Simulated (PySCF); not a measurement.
System: C$_{4}$H$_{11}$Si, net charge -1, singlet state. It need not be the lowest isomer of its formula. Whether it binds its extra electron was not tested at this geometry. SMILES: C[Si](C)(C)[CH2-]
Structure (B3LYP-D3(BJ)/def2-TZVP (unnamed code) minimum search):
```xyz
16

C     -0.4731    -1.2485    -1.4078
Si    -0.0309    -0.1169    -0.1225
C      0.1050     1.6835    -0.7611
C     -1.3187    -0.0953     1.2948
C      1.6258    -0.2908     0.8742
H     -0.7976    -2.2577    -1.1506
H      0.0446    -1.2053    -2.3670
H      0.4380     2.3791     0.0173
H     -0.8588     2.0264    -1.1457
H      0.8250     1.7370    -1.5847
H     -2.2911     0.2369     0.9226
H     -1.4493    -1.1045     1.6996
H     -1.0192     0.5584     2.1217
H      1.6635    -1.2665     1.3705
H      2.4805    -0.2458     0.1907
H      1.7626     0.4852     1.6403
```
Charge -1, spin multiplicity 1.

Dispersion corrections to the total energy (kcal/mol) from the dftd3 and dftd4 libraries through PySCF: D3(BJ) without and D4 with the three-body term, each with the damping fitted for the functional named.

```json
[
 {"functional": "HSE06", "D3(BJ)": "-5.64", "D4": "-7.18"},
 {"functional": "TPSS", "D3(BJ)": "-10.40", "D4": "-12.14"},
 {"functional": "B2GP-PLYP", "D3(BJ)": "-5.50", "D4": "-3.90"},
 {"functional": "revPBE", "D3(BJ)": "…", "D4": "-27.05"},
 {"functional": "B2PLYP", "D3(BJ)": "-6.71", "D4": "-6.35"},
 {"functional": "r2SCAN", "D3(BJ)": "-2.46", "D4": "…"},
 {"functional": "B3LYP", "D3(BJ)": "-14.17", "D4": "…"}
]
```

**Question.** Fill in the missing entries.

**Answer.** 
- revPBE, D3(BJ): -19.95
- r2SCAN, D4: -2.43
- B3LYP, D4: -14.32
